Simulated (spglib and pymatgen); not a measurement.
Space group I4₁/a, origin choice 1 (No. 88); a = b = 5.667 Å, c = 12.739 Å, α = β = γ = 90.00°

```json
[
 {"atom": "Ba", "site": "4b", "symmetry": "-4..", "x": "0.0000", "y": "0.0000", "z": "0.5000"},
 {"atom": "W", "site": "4a", "symmetry": "-4..", "x": "0.0000", "y": "0.0000", "z": "0.0000"},
 {"atom": "O", "site": "16f", "symmetry": "1", "x": "0.2308", "y": "0.3745", "z": "0.1714"}
]
```

Task: With the formal charges Ba +2, W +6, O -2, give the electrostatic site potentials and the Ewald energy per formula unit.

Result: Ewald energy -298.87 eV per BaWO4 (-28837 kJ/mol). Potentials: Ba (4b) -21.07 V, W (4a) -58.37 V, O (16f) 25.67 V (zero of potential: the cell average). This is the point-charge term alone, without repulsion, polarisation or covalency.

The structure is the DFT-relaxed one (GGA, GGA+U or r2SCAN) of Materials Project entry mp-19048. Analysis: spglib and pymatgen, 0.01 Å.
